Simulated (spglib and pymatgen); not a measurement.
**MnSO4: one structure**

```yaml
crystal:
  lattice:
    - [2.63953, -4.02771, 0.00000]
    - [2.63953, 4.02771, 0.00000]
    - [0.00000, 0.00000, 6.76495]
  atoms:
    - { symbol: Mn, position: [0.00000, 0.00000, 0.00000] }
    - { symbol: Mn, position: [0.00000, 0.00000, 0.50000] }
    - { symbol: S, position: [0.64707, 0.35293, 0.75000] }
    - { symbol: S, position: [0.35293, 0.64707, 0.25000] }
    - { symbol: O, position: [0.23151, 0.30867, 0.25000] }
    - { symbol: O, position: [0.76849, 0.69133, 0.75000] }
    - { symbol: O, position: [0.30867, 0.23151, 0.75000] }
    - { symbol: O, position: [0.69133, 0.76849, 0.25000] }
    - { symbol: O, position: [0.25344, 0.74656, 0.42980] }
    - { symbol: O, position: [0.74656, 0.25344, 0.57020] }
    - { symbol: O, position: [0.74656, 0.25344, 0.92980] }
    - { symbol: O, position: [0.25344, 0.74656, 0.07020] }
```

Problem. Write the same structure as an XYZ file.

Solution. 
```xyz
12
Lattice="2.6395 -4.0277 0.0000 2.6395 4.0277 0.0000 0.0000 0.0000 6.7649" Properties=species:S:1:pos:R:3 pbc="T T T"
Mn     0.0000     0.0000     0.0000
Mn     0.0000     0.0000     3.3825
S      2.6395    -1.1847     5.0737
S      2.6395     1.1847     1.6912
O      1.4258     0.3108     1.6912
O      3.8532    -0.3108     5.0737
O      1.4258    -0.3108     5.0737
O      3.8532     0.3108     1.6912
O      2.6395     1.9861     2.9076
O      2.6395    -1.9861     3.8574
O      2.6395    -1.9861     6.2901
O      2.6395     1.9861     0.4749
```

The structure is the DFT-relaxed one (GGA, GGA+U or r2SCAN) of Materials Project entry mp-22554. Analysis: spglib and pymatgen, 0.01 Å.
